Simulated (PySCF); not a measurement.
Gas-phase reaction: 4 AlCH3 → 4 Al + H2 + C4H10 (n-butane)

Energies from PySCF (xtb for GFN2), thermal terms from the rigid-rotor harmonic-oscillator model, ideal gas at 1 bar. S°(298 K) at PBE0/def2-TZVP differs from the NASA 1993 table for C4H10 (n-butane) (-9 J/mol/K); whether the harmonic model or the table's entry is off was not settled. † marks an energy on the PBE0/def2-TZVP geometry and frequencies; other levels use their own. MP2 freezes the core. Open shells (unrestricted): Al (multiplicity 2, electronic degeneracy 6); the rest are closed-shell singlets. GFN2 has no spin-polarisation term. Spin-orbit splitting is ignored; it lowers the true energy and changes the entropy of Al. B3LYP is the form with VWN-RPA correlation. AlCH3: computed as isolated molecules; such fragments, hydroxides, amides, oligomers or adducts are transient or little studied in the gas. MP2 isn't extrapolated to the basis-set limit; its ΔH°(298 K) is 423.6 kJ in def2-SVP and 468.9 kJ in def2-TZVPP. The harmonic model lacks anharmonicity and excited electronic states, which grow with temperature; levels with a mode under 35 cm⁻¹ are left out. Internal rotation in C4H10 (n-butane) is treated as a harmonic vibration of one conformer, which makes the entropy rough.

```
level               ΔE electronic, kJ  ΔH°(298 K), kJ  ΔS°(298 K), J/K  ΔG°(800 K), kJ
------------------  -----------------  --------------  ---------------  --------------
B3LYP/def2-TZVP†                  443             469              130             365
BLYP/def2-TZVP†                   446             472              130             368
GFN2-xTB                          791             822              123             724
M06-2X/def2-TZVP†                 495             521              130             417
MP2/def2-SVP†                     397             424              130             320
MP2/def2-TZVPP†                   443             469              130             365
PBE/def2-SVP                      434             459              126             358
PBE/def2-TZVP†                    445             471              130             367
PBE0/def2-SVP†                    419             445              130             341
PBE0/def2-TZVP                    429             455              130             351
ωB97M-V/def2-TZVP†                491             517              130             413
```
ΔH° is lowest at MP2/def2-SVP† and highest at GFN2-xTB. No reference value is set beside these.
